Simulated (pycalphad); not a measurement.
CALPHAD calculation (pycalphad, COST 507 light-alloy database (1999)), 1 atm. The data set is of 1999 and partly superseded. Phase fractions are per mole of atoms. Diffusion is slow at the low end, where real alloys seldom reach equilibrium.

Problem. Give the equilibrium state of Sn-67.95Zr (wt.%) at 800 K.

Solution. SNZR4, fraction 0.623, with 75.5 Zr wt.%; SN3ZR5, fraction 0.377, with 56.2 Zr wt.%.

Problem. Give the equilibrium state of Sn-67.95Zr (wt.%) at 1850 K.

Solution. 
```
T = 1850.00 K, P = 101325 Pa, N = 1 mol of atoms
G = -197564 J/mol, H = -1374 J/mol, S = 106.05 J/(mol K)  (SER reference)
chemical potentials (J/mol): Sn -364262, Zr -137153
phase             fraction      x(Sn)      x(Zr)
SN3ZR5              0.5103     0.3750     0.6250
BCC_A2              0.4897     0.1524     0.8476
```

Database names, with the compositions (at.%) that they take in these runs: SN3ZR5: Zr 62 Sn 38; SNZR4: Zr 80 Sn 20. BCC_A2 is bcc.
